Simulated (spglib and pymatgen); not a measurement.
Space group P2₁/c (No. 14); a = 7.383 Å, b = 7.638 Å, c = 7.653 Å, α = γ = 90.00°, β = 120.15°

```tsv
atom	site	symmetry	x	y	z
Fe	2a	-1	0.0000	0.0000	0.0000
Fe	4e	1	0.7341	0.2671	0.0067
H	4e	1	0.6154	0.4421	0.2051
P	4e	1	0.2478	0.3887	0.2450
O	4e	1	0.3071	0.4986	0.1115
O	4e	1	0.4319	0.2680	0.3809
O	4e	1	0.8057	0.0141	0.1259
O	4e	1	0.0522	0.2706	0.1161
O	4e	1	0.2601	0.8658	0.2383
```

Primitive lattice vectors (Å):
```
 7.3833   0.0000   0.0000
 0.0000   7.6382   0.0000
-3.8435   0.0000   6.6184
```

Compute the reciprocal basis b1, b2, b3 (a_i·b_j = 2π δ_ij).

rows in 1/Å:
```
0.8510  0.0000  0.4942
0.0000  0.8226  0.0000
0.0000  0.0000  0.9493
```

Zone volume 0.6646 Å⁻³.

Reduce the Γ-centred 7×6×7 Monkhorst–Pack mesh by symmetry and time reversal: how many points are left?

100 of 294.

Structure: Materials Project mp-1199228, relaxed with DFT. Analysis: spglib and pymatgen, 0.01 Å.
